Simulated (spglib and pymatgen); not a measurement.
Film: BiPd, Cmc2₁ (No. 36), a = 8.9318 Å, b = 7.2922 Å, c = 10.7994 Å, α = β = γ = 90.00°.

Substrate: ZnO, P6₃mc (No. 186), a = b = 3.2373 Å, c = 5.2221 Å, α = β = 90.00°, γ = 120.00°; face (001).

Question: Find a small coincidence cell for low-index faces of BiPd on ZnO (001), and its misfit.

Answer: Several could match; the one computed here: lattice matching after Zur and McGill, cells up to 250 Å², about 3 % in length and 1 % in angle, strain as put on the film; geometry alone, chemistry at the interface ignored.

```csv
film face,film meshes,substrate meshes,area (Å²),side 1 (Å),side 2 (Å),angle (°),strain 1 (%),strain 2 (%)
(100),none,–,–,–,–,–,–,–
(010),none,–,–,–,–,–,–,–
(001),5,18,163.4,11.67,14.11,82.7,-1.2,+1.6
(110),3,20,181.5,5.61,32.37,90.0,-2.7,-0.1
```

ZnO: The structure is the DFT-relaxed one (GGA, GGA+U or r2SCAN) of Materials Project entry mp-2133.

The structure is the DFT-relaxed one (GGA, GGA+U or r2SCAN) of Materials Project entry mp-569727. Analysis: spglib and pymatgen, 0.01 Å.
